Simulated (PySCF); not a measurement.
Gas-phase reaction: 3 MoOF4 + 2 Cl ⇌ MoO2Cl2 + O + 2 MoF6

Energies from PySCF, thermal terms from the rigid-rotor harmonic-oscillator model, ideal gas at 1 bar. † marks an energy on the PBE0/def2-TZVP geometry and frequencies; other levels use their own. Open shells (unrestricted): Cl (multiplicity 2), O (multiplicity 3); the rest are closed-shell singlets. Spin-orbit splitting is ignored; it lowers the true energy and changes the entropy of Cl, O. Mo: scalar-relativistic def2 core potential, no spin-orbit coupling.

PBE/def2-TZVP† gives ΔH°(298 K) = 139 kJ.

Q: What do PBE/def2-SVP, ωB97M-V/def2-TZVP†, PBE0/def2-QZVP† give?

A: PBE/def2-SVP: 131 kJ; ωB97M-V/def2-TZVP†: 162 kJ; PBE0/def2-QZVP†: 143 kJ. For scale, ΔH°(298 K) is 139 kJ at this level, 162 kJ at ωB97M-V/def2-TZVP†, and runs from 102 to 247 kJ over the 17 levels computed.
